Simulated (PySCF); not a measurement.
Gas-phase reaction: TiCl4 + 2 Cl2 + 4 H + TiO2 ⇌ 2 TiCl4.H2O

Method: PySCF energies plus ideal-gas RRHO corrections (1 bar). † marks an energy on the PBE0/def2-TZVP geometry and frequencies; other levels use their own. MP2 freezes the core. Open shells (unrestricted): H (multiplicity 2); the rest are closed-shell singlets. B3LYP is the form with VWN-RPA correlation. Adducts (TiCl4.H2O) have no counterpoise correction, and HF, PBE, BLYP, B3LYP and PBE0 lack dispersion. TiCl4.H2O: computed as isolated molecules; such fragments, hydroxides, amides, oligomers or adducts are transient or little studied in the gas. MP2 isn't extrapolated to the basis-set limit.

| level | ΔH°(298 K), kJ |
|---|---|
| B3LYP/def2-TZVP† | -1817 |
| MP2/def2-SVP† | [?] |
| PBE/def2-SVP | -1822 |
| PBE/def2-TZVP† | [?] |
| PBE0/def2-QZVP† | -1836 |
| PBE0/def2-TZVP | -1826 |
| r2SCAN/def2-TZVP† | [?] |
| LDA/def2-TZVP† | [?] |

Q: What belongs in the gaps?

A: 
- MP2/def2-SVP†, ΔH°(298 K), kJ: -1789
- PBE/def2-TZVP†, ΔH°(298 K), kJ: -1757
- r2SCAN/def2-TZVP†, ΔH°(298 K), kJ: -1873
- LDA/def2-TZVP†, ΔH°(298 K), kJ: -1977
